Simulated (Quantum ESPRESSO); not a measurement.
LiCl, space group P6₃mc (No. 186):

```
LiCl
1.0
    3.92488     0.00000     0.00000
   -1.96244     3.39905     0.00000
    0.00000     0.00000     6.35716
Li Cl
2 2
Direct
  0.66667   0.33333   0.87602
  0.33333   0.66667   0.37602
  0.66667   0.33333   0.49898
  0.33333   0.66667   0.99898
```
The geometry is a computed Materials Project entry, not a measured one. It is LiCl in P6₃mc; whether this form has been observed was not checked. Stability against distortions was not tested.

```json
[
 {"site": "Li", "Wyckoff letter": "b", "site symmetry": "3m"},
 {"site": "Cl", "Wyckoff letter": "b", "site symmetry": "3m"}
]
```

Cores are frozen.

Where does symmetry force the field gradient to vanish or to be axial, and what does the PAW reconstruction of the field gradient on a scalar-relativistic PBE ground state (a modified build of Quantum ESPRESSO, JTH datasets) give?


```csv
site,by symmetry,Vzz (a.u.),η_Q
Li,"axial, η = 0 (an axis of order 3 or more)",under 0.02,–
Cl,"axial, η = 0 (an axis of order 3 or more)",under 0.02,–
```
